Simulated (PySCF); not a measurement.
Gas-phase reaction: 2 InH + C₄H₈ (cis-2-butene) + 2 CH₄ → 2 In(CH₃)₃

Computed with PySCF and rigid-rotor harmonic-oscillator thermochemistry at 1 bar. † marks an energy on the PBE0/def2-TZVP geometry and frequencies. MP2 and CCSD(T) freeze the core. All species are closed-shell singlets. In: scalar-relativistic def2 core potential, no spin-orbit coupling. InH: computed as isolated molecules; such fragments, hydroxides, amides, oligomers or adducts are transient or little studied in the gas. MP2 isn't extrapolated to the basis-set limit. CCSD(T) isn't extrapolated to the basis-set limit.

MP2/def2-TZVPP† gives ΔH°(298 K) = -149 kJ.

Task: What do CCSD(T)/def2-SVP†, PBE0/def2-SVP†, LDA/def2-TZVP† give?

Result: CCSD(T)/def2-SVP†: -33 kJ; PBE0/def2-SVP†: -60 kJ; LDA/def2-TZVP†: -159 kJ. For scale, ΔH°(298 K) is -149 kJ at this level, -108 kJ at ωB97M-V/def2-TZVP†, and runs from -159 to 12 kJ over the 15 levels computed.
